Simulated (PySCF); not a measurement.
Gas-phase reaction: 2 SnHCl + 4 CH2Cl → 2 SnH2Cl2 + 2 C2H3 (vinyl) + Cl2

Computed with PySCF (xtb for GFN2) and rigid-rotor harmonic-oscillator thermochemistry at 1 bar. † marks an energy on the PBE0/def2-TZVP geometry and frequencies; other levels use their own. Open shells (unrestricted): CH2Cl (multiplicity 2), C2H3 (vinyl) (multiplicity 2); the rest are closed-shell singlets. GFN2 has no spin-polarisation term. B3LYP is the form with VWN-RPA correlation. Sn: scalar-relativistic def2 core potential, no spin-orbit coupling. SnHCl, CH2Cl, SnH2Cl2: computed as isolated molecules; such fragments, hydroxides, amides, oligomers or adducts are transient or little studied in the gas. The harmonic model lacks anharmonicity and excited electronic states, which grow with temperature; levels with a mode under 35 cm⁻¹ are left out. Soft modes under 120 cm⁻¹ make the harmonic entropy rough for SnH2Cl2.

ΔH° and ΔS° at 298 K: B3LYP/def2-TZVP† -199 kJ, -214 J/K; BLYP/def2-TZVP† -183 kJ, -214 J/K; GFN2-xTB -52 kJ, -223 J/K; PBE/def2-TZVP† -201 kJ, -214 J/K.

### Question
With the heat capacities included, give log10 K (1 bar) at 500, 800, 1000, 1400, 2000 K from B3LYP/def2-TZVP†, BLYP/def2-TZVP†, GFN2-xTB, PBE/def2-TZVP†.

### Answer
| T (K) | B3LYP/def2-TZVP† | BLYP/def2-TZVP† | GFN2-xTB | PBE/def2-TZVP† |
|---|---|---|---|---|
| 500 | 9.6 | 8.0 | -6.2 | 9.8 |
| 800 | 1.9 | 0.9 | -8.1 | 2.1 |
| 1000 | -0.6 | -1.4 | -8.6 | -0.5 |
| 1400 | -3.3 | -3.9 | -9.2 | -3.3 |
| 2000 | -5.3 | -5.7 | -9.4 | -5.2 |
